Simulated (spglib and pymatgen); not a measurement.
This cell was written in a non-standard basis with a shifted origin.

```cif
data_Bi12Dy20
_chemical_formula_sum 'Bi12 Dy20'
_space_group_name_H-M_alt 'P 1'
_space_group_IT_number 1
_cell_length_a 12.54392
_cell_length_b 15.30689
_cell_length_c 8.23637
_cell_angle_alpha 90.000
_cell_angle_beta 48.959
_cell_angle_gamma 62.213
loop_
_space_group_symop_operation_xyz
  'x, y, z'
loop_
_atom_site_label
_atom_site_type_symbol
_atom_site_fract_x
_atom_site_fract_y
_atom_site_fract_z
_atom_site_occupancy
Bi1 Bi 0.00301 0.19922 0.03717 1
Bi2 Bi 0.12513 0.83140 0.07256 1
Bi3 Bi 0.61653 0.83140 0.58116 1
Bi4 Bi 0.97307 0.98346 0.72462 1
Bi5 Bi 0.58659 0.61564 0.95359 1
Bi6 Bi 0.46447 0.48346 0.60070 1
Bi7 Bi 0.46447 0.98346 0.23322 1
Bi8 Bi 0.97307 0.48346 0.09210 1
Bi9 Bi 0.12513 0.33140 0.44004 1
Bi10 Bi 0.58659 0.11564 0.63609 1
Bi11 Bi 0.61653 0.33140 0.94864 1
Bi12 Bi 0.00301 0.69922 0.71967 1
Dy1 Dy 0.82631 0.87592 0.61993 1
Dy2 Dy 0.25949 0.94274 0.72692 1
Dy3 Dy 0.91744 0.09843 0.40797 1
Dy4 Dy 0.33011 0.37212 0.94634 1
Dy5 Dy 0.29944 0.71643 0.52597 1
Dy6 Dy 0.91744 0.59843 0.52001 1
Dy7 Dy 0.67216 0.21643 0.26529 1
Dy8 Dy 0.76329 0.93894 0.18295 1
Dy9 Dy 0.82631 0.37592 0.49031 1
Dy10 Dy 0.29016 0.09843 0.03525 1
Dy11 Dy 0.67216 0.71643 0.15325 1
Dy12 Dy 0.25949 0.44274 0.51696 1
Dy13 Dy 0.55658 0.64565 0.59956 1
Dy14 Dy 0.29944 0.21643 0.63801 1
Dy15 Dy 0.55658 0.14565 0.05014 1
Dy16 Dy 0.03302 0.66921 0.07370 1
Dy17 Dy 0.76329 0.43894 0.05333 1
Dy18 Dy 0.33011 0.87212 0.15630 1
Dy19 Dy 0.29016 0.59843 0.14729 1
Dy20 Dy 0.03302 0.16921 0.62312 1
```

Determine the space group and list the independent atoms.

Orthorhombic, point group mmm, Pearson symbol oP32; the primitive cell holds 32 atoms. Sites, in one of the equivalent choices of origin:

Space group Pnma (No. 62); a = 8.236 Å, b = 9.461 Å, c = 12.033 Å, α = β = γ = 90.00°

| atom | site | symmetry | x | y | z |
|---|---|---|---|---|---|
| Dy | 4c | .m. | 0.1450 | 0.2500 | 0.7147 |
| Dy | 8d | 1 | 0.1940 | 0.5636 | 0.4410 |
| Dy | 4c | .m. | 0.4753 | 0.2500 | 0.4882 |
| Dy | 4c | .m. | 0.3148 | 0.2500 | 0.2185 |
| Bi | 4c | .m. | 0.0912 | 0.2500 | 0.4582 |
| Bi | 8d | 1 | 0.0663 | 0.5043 | 0.1740 |

The structure is the DFT-relaxed one (GGA, GGA+U or r2SCAN) of Materials Project entry mp-31464. By spglib and pymatgen, symprec 0.01 Å.
